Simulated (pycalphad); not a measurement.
Computed with pycalphad from the COST 507 light-alloy database (1999), at 1 atm. The database dates from 1999; later assessments differ in places, in temperatures and in the compounds included. Amounts are mole fractions of atoms.

### Question
Give the equilibrium state of Mg-25.23Cu-66.6Al (wt.%) at 297 °C.

### Answer
FCC_A1, fraction 0.529, with 0.50 Cu, 99.0 Al wt.%; SPHASE, fraction 0.407, with 44.8 Cu, 38.1 Al wt.%; ALCU_THETA, fraction 0.064, with 53.9 Cu, 46.1 Al wt.%.

Database names, with the compositions (at.%) that they take in these runs: SPHASE: Al 50 Mg 25 Cu 25; ALCU_THETA: Al 67 Cu 32. FCC_A1 is fcc.
